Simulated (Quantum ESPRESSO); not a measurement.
Input and output of a self-consistent single point for CaF₂ (Fm-3m, 3 atoms in the cell) (Quantum ESPRESSO).

Level of theory: PBE, PSlibrary ultrasoft (PBE) pseudopotentials (plane waves; Quantum ESPRESSO 7.5).

The change in words: lattice scaled by 0.98. Reference geometry:
```
CELL_PARAMETERS angstrom
      0.00000     2.76522     2.76522
      2.76522     0.00000     2.76522
      2.76522     2.76522     0.00000
ATOMIC_POSITIONS crystal
  Ca 0.00000 0.00000 0.00000
  F  0.25000 0.25000 0.25000
  F  0.75000 0.75000 0.75000
```

Reference input (self-consistent single point, DFT, PBE, plane waves, PSlibrary ultrasoft (PBE) pseudopotentials): ecutwfc = 55 Ry; ecutrho = 330 Ry; occupations = smearing; smearing = fermi-dirac; degauss = 0.000734986 Ry; potentials = {Ca: Ca.pbe-spn-rrkjus_psl.1.0.0.UPF, F: F.pbe-n-rrkjus_psl.1.0.0.UPF}; K_POINTS = automatic 8 8 8 0 0 0; conv_thr = 1e-09 Ry; mixing_beta = 0.3. This run's input differs from it in these lines:

```diff
@@ -11,3 +11,3 @@
  ibrav = 0
- celldm(1) = 7.3899769373
+ celldm(1) = 7.2421783072
  nat = 3
@@ -29,4 +29,4 @@
 Ca    0.0000000000    0.0000000000    0.0000000000
-F     1.3826085000    1.3826085000    1.3826085000
-F     4.1478255000    4.1478255000    4.1478255000
+F     1.3549565000    1.3549565000    1.3549565000
+F     4.0648695000    4.0648695000    4.0648695000
 K_POINTS {automatic}
```

The program printed (abridged):

```
     Self-consistent Calculation

     iteration #  1     ecut=    55.00 Ry     beta= 0.30

---- Real-time Memory Report at c_bands before calling an iterative solver
           133 MiB given to the printing process from OS
            36 MiB allocation reported by mallinfo(arena+hblkhd)
------------------

     total energy              =    -172.97108321 Ry
     estimated scf accuracy    <       0.35207988 Ry

     iteration #  2     ecut=    55.00 Ry     beta= 0.30

---- Real-time Memory Report at c_bands before calling an iterative solver
           164 MiB given to the printing process from OS
   [... lines left out ...]

---- Real-time Memory Report at c_bands before calling an iterative solver
           170 MiB given to the printing process from OS
            65 MiB allocation reported by mallinfo(arena+hblkhd)
------------------

     total energy              =    -173.04073075 Ry
     estimated scf accuracy    <          1.3E-09 Ry

     iteration # 17     ecut=    55.00 Ry     beta= 0.30

---- Real-time Memory Report at c_bands before calling an iterative solver
           170 MiB given to the printing process from OS
            65 MiB allocation reported by mallinfo(arena+hblkhd)
------------------
     End of self-consistent calculation

     the Fermi energy is     9.1769 ev

!    total energy              =    -173.04073075 Ry
     estimated scf accuracy    <          7.9E-10 Ry
     smearing contrib. (-TS)   =       0.00000000 Ry
     internal energy E=F+TS    =    -173.04073075 Ry

     convergence has been achieved in  17 iterations

     Forces acting on atoms (cartesian axes, Ry/au):

     atom    1 type  1   force =    -0.00000000    0.00000000    0.00000000
   [... zero for the other atoms too ...]

     Total force =     0.000000     Total SCF correction =     0.000000

          total   stress  (Ry/bohr**3)                   (kbar)     P=       38.01
   0.00025840   0.00000000   0.00000000           38.01        0.00        0.00
   0.00000000   0.00025840   0.00000000            0.00       38.01        0.00
   0.00000000   0.00000000   0.00025840            0.00        0.00       38.01

   JOB DONE.
```

The run converged in 17 iterations. Against the reference run the free energy rises by 8.6 meV/atom, the pressure goes from -1.33 to 3.80 GPa and the gap on the mesh goes from 7.073 to 7.433 eV. The full log also holds: “c_bands:  1 eigenvalues not converged”.

The starting cell has typed, rounded lattice constants, without a prior relaxation at this level. Its lattice was rescaled by a random factor within 2.5 % of one. For this run, on top of that: lattice scaled by 0.98. With a pressure of about 4 GPa the cell is away from its equilibrium volume at this level.
